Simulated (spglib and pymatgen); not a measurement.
LaNi$_{9}$Ge$_{4}$ in I4/mcm

Space group I4/mcm (No. 140); a = b = 7.9915 Å, c = 11.8043 Å, α = β = γ = 90.00°

```json
[
 {"atom": "La", "site": "4a", "symmetry": "422", "x": "0.0000", "y": "0.0000", "z": "0.2500"},
 {"atom": "Ni", "site": "16k", "symmetry": "m..", "x": "0.2041", "y": "0.0681", "z": "0.0000"},
 {"atom": "Ni", "site": "16l", "symmetry": "..m", "x": "0.3735", "y": "0.1265", "z": "0.1820"},
 {"atom": "Ni", "site": "4d", "symmetry": "m.mm", "x": "0.0000", "y": "0.5000", "z": "0.0000"},
 {"atom": "Ge", "site": "16l", "symmetry": "..m", "x": "0.1720", "y": "0.3280", "z": "0.1210"}
]
```

Q: Do the factor-group analysis of the Γ-point phonons.

A: Point group 4/mmm, 28 atoms in the primitive cell, 84 modes. Γ = 6A1g + 5A2g + 4B1g + 6B2g + 9Eg + 3A1u + 7A2u + 6B1u + 3B2u + 13Eu. Acoustic: A2u + Eu. IR active: 6A2u + 12Eu. Raman active: 6A1g + 4B1g + 6B2g + 9Eg. Silent: 5A2g + 3A1u + 6B1u + 3B2u. (Labels as in phonopy's character tables, standard setting.)

Structure: Materials Project mp-1194233, relaxed with DFT. Worked out with spglib and pymatgen to 0.01 Å.
